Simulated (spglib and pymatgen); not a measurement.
Be₃Co in I4/mmm

Space group I4/mmm (No. 139); a = b = 3.0924 Å, c = 6.9875 Å, α = β = γ = 90.00°

| atom | site | symmetry | x | y | z |
|---|---|---|---|---|---|
| Be | 4d | -4m2 | 0.0000 | 0.5000 | 0.2500 |
| Be | 2b | 4/mmm | 0.0000 | 0.0000 | 0.5000 |
| Co | 2a | 4/mmm | 0.0000 | 0.0000 | 0.0000 |

### Question
List all atoms of the conventional cell.

### Answer
8 atoms, in fractional coordinates:

```json
[
 {"atom": "Be", "x": "0.0000", "y": "0.5000", "z": "0.2500"},
 {"atom": "Be", "x": "0.0000", "y": "0.5000", "z": "0.7500"},
 {"atom": "Be", "x": "0.5000", "y": "0.0000", "z": "0.2500"},
 {"atom": "Be", "x": "0.5000", "y": "0.0000", "z": "0.7500"},
 {"atom": "Be", "x": "0.0000", "y": "0.0000", "z": "0.5000"},
 {"atom": "Be", "x": "0.5000", "y": "0.5000", "z": "0.0000"},
 {"atom": "Co", "x": "0.0000", "y": "0.0000", "z": "0.0000"},
 {"atom": "Co", "x": "0.5000", "y": "0.5000", "z": "0.5000"}
]
```

The structure is the DFT-relaxed one (GGA, GGA+U or r2SCAN) of Materials Project entry mp-1183423. Analysis: spglib and pymatgen, 0.01 Å.
